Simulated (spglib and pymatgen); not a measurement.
**La(SiOs)₂ in I4/mmm**

Space group I4/mmm (No. 139); a = b = 4.2328 Å, c = 10.0211 Å, α = β = γ = 90.00°

```csv
atom,site,symmetry,x,y,z
La,2a,4/mmm,0.0000,0.0000,0.0000
Si,4e,4mm,0.0000,0.0000,0.3616
Os,4d,-4m2,0.0000,0.5000,0.2500
```

In the conventional cell, repeated periodically, the La atom at (0.0000, 0.0000, 0.0000) of the first cell is removed; no atom relaxes.

**Question.** What space group results, and how do the sites split?

**Answer.** Tetragonal, point group 4/mmm (order 16, from 16), Pearson symbol tP9. (No energy is implied.) Sites in one of the equivalent settings:

Space group P4/mmm (No. 123); a = b = 4.233 Å, c = 10.021 Å, α = β = γ = 90.00°

```tsv
atom	site	symmetry	x	y	z
Si	2g	4mm	0.0000	0.0000	0.3616
Si	2h	4mm	0.5000	0.5000	0.1384
Os	4i	2mm.	0.0000	0.5000	0.2500
La	1d	4/mmm	0.5000	0.5000	0.5000
```

Coordinates from mp-567203 of the Materials Project (computed, not measured). By spglib and pymatgen, symprec 0.01 Å.
